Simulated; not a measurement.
DFT, PBE, plane waves, the program's default PAW files: Al(111) slab of 6 layers, 1x1, N adatom, atoms displaced (Al6N), unrelaxed, 7 atoms. Basis and mesh were picked for this test and aren't claimed converged.

| Item | Value |
|---|---|
| cell | 2.86, 2.86, 23.29 Å; 90, 90, 60° |
| distance to the nearest atom | 2.05 to 2.84 Å |
| task | single point |
| k mesh | 10×10×1 |
| hamiltonian.xc | pbe |
| kind of files | paw |
| scf.occupations.method | fermi_dirac |
| scf.occupations.width | 0.1 eV |
| scf.initial_density.chi_scale | 0.1 |
| output.forces | true |
| binding of workers (--pin) | off |
| k-point pools (--kpoint-pools) | 1 |
| memory maximum (--max-ram) | 8GiB |
| accuracy | medium (default) |
| basis.precision | auto (default) |
| basis.xc_grid | 2 (default) |
| scf.eigensolver.kind | auto (default) |
| scf.convergence.dr2_threshold | 1e-07 (default) |
| scf.lower_state_search | light (default) |
| k-points after symmetry | 52 |
| bands at the start | 19 |
| electrons | 23 |
| plane waves at Γ | 3245 |
| cutoff (eV) | 420 |
| FFT grid | 20×20×160 |
| symmetry operations | 1 |

One run each.

All on 4 threads. Base settings, kept where nothing else is said: scf.mixing.algorithm = auto (default), scf.mixing.preconditioner = auto (default) (scf.mixing.beta, scf.mixing.ndim not set). The settings tried:
- scf.mixing.preconditioner = kerker_dos
- scf.mixing.algorithm = broyden, scf.mixing.beta = 1
- scf.mixing.algorithm = anderson, scf.mixing.ndim = 1
- scf.mixing.algorithm = broyden
- scf.mixing.preconditioner = kerker
- the base settings
- scf.mixing.preconditioner = ldos
- scf.mixing.preconditioner = local_kerker
- scf.mixing.preconditioner = none
- scf.mixing.algorithm = anderson
- scf.mixing.algorithm = broyden, scf.mixing.beta = 0.7
- scf.mixing.algorithm = anderson, scf.mixing.ndim = 16
- scf.mixing.algorithm = broyden, scf.mixing.preconditioner = none
- scf.mixing.algorithm = broyden, scf.mixing.beta = 0.1
- scf.mixing.algorithm = anderson, scf.mixing.ndim = 4
- scf.mixing.algorithm = broyden, scf.mixing.beta = 0.3
- scf.mixing.algorithm = broyden, scf.mixing.preconditioner = kerker
- scf.mixing.algorithm = msr1

### Question
Predict which of these converge in the fewest SCF iterations (all cycles of the run, searches included).

### Answer
Fewest SCF iterations (all cycles of the run, searches included), with those close behind: the base settings (23); scf.mixing.algorithm = msr1 (23); scf.mixing.preconditioner = ldos (23); scf.mixing.preconditioner = kerker (26). Most among those that reach the base run's result: scf.mixing.algorithm = anderson, scf.mixing.ndim = 4 (59); scf.mixing.algorithm = anderson, scf.mixing.ndim = 16 (54). No count from: scf.mixing.algorithm = anderson, scf.mixing.ndim = 1 (unfinished when stopped at the time that we allowed, after 39 SCF iterations (all cycles of the run, searches included)). All the others converged.

```json
[
 {"setting": "the base settings", "SCF iterations (all cycles of the run, searches included)": "23", "applications of H to a band": "208861", "end": "converged"},
 {"setting": "scf.mixing.algorithm = msr1", "SCF iterations (all cycles of the run, searches included)": "23", "applications of H to a band": "208861", "end": "converged"},
 {"setting": "scf.mixing.preconditioner = ldos", "SCF iterations (all cycles of the run, searches included)": "23", "applications of H to a band": "208861", "end": "converged"},
 {"setting": "scf.mixing.preconditioner = kerker", "SCF iterations (all cycles of the run, searches included)": "26", "applications of H to a band": "102585", "end": "converged"},
 {"setting": "scf.mixing.preconditioner = local_kerker", "SCF iterations (all cycles of the run, searches included)": "27", "applications of H to a band": "157708", "end": "converged"},
 {"setting": "scf.mixing.preconditioner = kerker_dos", "SCF iterations (all cycles of the run, searches included)": "27", "applications of H to a band": "103392", "end": "converged"},
 {"setting": "scf.mixing.algorithm = broyden, scf.mixing.beta = 0.3", "SCF iterations (all cycles of the run, searches included)": "27", "applications of H to a band": "136484", "end": "converged"},
 {"setting": "scf.mixing.algorithm = broyden, scf.mixing.beta = 0.1", "SCF iterations (all cycles of the run, searches included)": "28", "applications of H to a band": "101283", "end": "converged"},
 {"setting": "scf.mixing.preconditioner = none", "SCF iterations (all cycles of the run, searches included)": "29", "applications of H to a band": "195225", "end": "converged"},
 {"setting": "scf.mixing.algorithm = broyden, scf.mixing.preconditioner = kerker", "SCF iterations (all cycles of the run, searches included)": "29", "applications of H to a band": "105473", "end": "converged"},
 {"setting": "scf.mixing.algorithm = broyden", "SCF iterations (all cycles of the run, searches included)": "31", "applications of H to a band": "325450", "end": "converged"},
 {"setting": "scf.mixing.algorithm = broyden, scf.mixing.beta = 1", "SCF iterations (all cycles of the run, searches included)": "31", "applications of H to a band": "325450", "end": "converged"},
 {"setting": "scf.mixing.algorithm = broyden, scf.mixing.beta = 0.7", "SCF iterations (all cycles of the run, searches included)": "32", "applications of H to a band": "268336", "end": "converged"},
 {"setting": "scf.mixing.algorithm = anderson", "SCF iterations (all cycles of the run, searches included)": "40", "applications of H to a band": "427197", "end": "converged"},
 {"setting": "scf.mixing.algorithm = broyden, scf.mixing.preconditioner = none", "SCF iterations (all cycles of the run, searches included)": "41", "applications of H to a band": "630608", "end": "converged"},
 {"setting": "scf.mixing.algorithm = anderson, scf.mixing.ndim = 16", "SCF iterations (all cycles of the run, searches included)": "54", "applications of H to a band": "543244", "end": "converged"},
 {"setting": "scf.mixing.algorithm = anderson, scf.mixing.ndim = 4", "SCF iterations (all cycles of the run, searches included)": "59", "applications of H to a band": "1311725", "end": "converged"}
]
```

5 planned settings were not run, for want of time.

Keys are those of the program.
